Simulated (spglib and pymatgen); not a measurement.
Simulated powder pattern, Co Kα, λ = 1.79026 Å (kinematic, ideal powder, no thermal factors, no anomalous dispersion; the 14 strongest lines at most, above 1 %, up to 2θ = 90°):

```json
[
 {"2θ (°)": "31.12", "I/Imax (%)": "27"},
 {"2θ (°)": "36.09", "I/Imax (%)": "100"},
 {"2θ (°)": "40.53", "I/Imax (%)": "25"},
 {"2θ (°)": "44.59", "I/Imax (%)": "24"},
 {"2θ (°)": "51.96", "I/Imax (%)": "49"},
 {"2θ (°)": "55.38", "I/Imax (%)": "1.7"},
 {"2θ (°)": "61.82", "I/Imax (%)": "70"},
 {"2θ (°)": "64.90", "I/Imax (%)": "15"},
 {"2θ (°)": "67.90", "I/Imax (%)": "12"},
 {"2θ (°)": "70.84", "I/Imax (%)": "15"},
 {"2θ (°)": "79.38", "I/Imax (%)": "2.6"},
 {"2θ (°)": "82.16", "I/Imax (%)": "1.4"},
 {"2θ (°)": "84.93", "I/Imax (%)": "17"},
 {"2θ (°)": "87.69", "I/Imax (%)": "11"}
]
```

Problem. Pick the candidate that matches the pattern.
A. CdS, F-43m (No. 216), a = b = c = 5.8859 Å, α = β = γ = 90.00°
B. CuS2, Pa-3 (No. 205), a = b = c = 5.7792 Å, α = β = γ = 90.00°
C. MgS, Fm-3m (No. 225), a = b = c = 5.2088 Å, α = β = γ = 90.00°
D. TiS2, C2/m (No. 12), a = 5.9357 Å, b = 3.4270 Å, c = 11.2459 Å, α = γ = 90.00°, β = 95.54°

Solution. B, CuS2, Pa-3 (No. 205), a = b = c = 5.7792 Å, α = β = γ = 90.00°

Other candidates: MgS, DFT-relaxed, Materials Project mp-1315; TiS2, DFT-relaxed, Materials Project mp-1062030; CdS, DFT-relaxed, Materials Project mp-2469.

Coordinates from mp-1068 of the Materials Project (computed, not measured). By spglib and pymatgen, symprec 0.01 Å.
